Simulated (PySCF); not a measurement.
Gas-phase reaction: 4 SO2 → 2 S2O + 3 O2

Energies from PySCF (xtb for GFN2), thermal terms from the rigid-rotor harmonic-oscillator model, ideal gas at 1 bar. The comparison is the NASA 1993 polynomial table, which mixes measured and estimated data. After a fit of one offset per element over all species, the range-separated, M06-2X, PBE0/def2-QZVP and CCSD(T)/def2-TZVPP enthalpies, where run, lie to one side of the table for S2O (+20 kJ/mol): a fault of the table's entry, another state or a shared error of the levels is possible; this was not checked at source. † marks an energy on the PBE0/def2-TZVP geometry and frequencies; other levels use their own. Open shells (unrestricted): O2 (multiplicity 3); the rest are closed-shell singlets. GFN2 has no spin-polarisation term. The table's entry may be an old estimate for S2O (not checked at source).

ωB97M-V/def2-TZVP† gives ΔH°(298 K) = 1024.9 kJ.

Task: What does GFN2-xTB give, and where does the table lie?

Result: GFN2-xTB: 1730.5 kJ. Table: 1074.4 kJ.
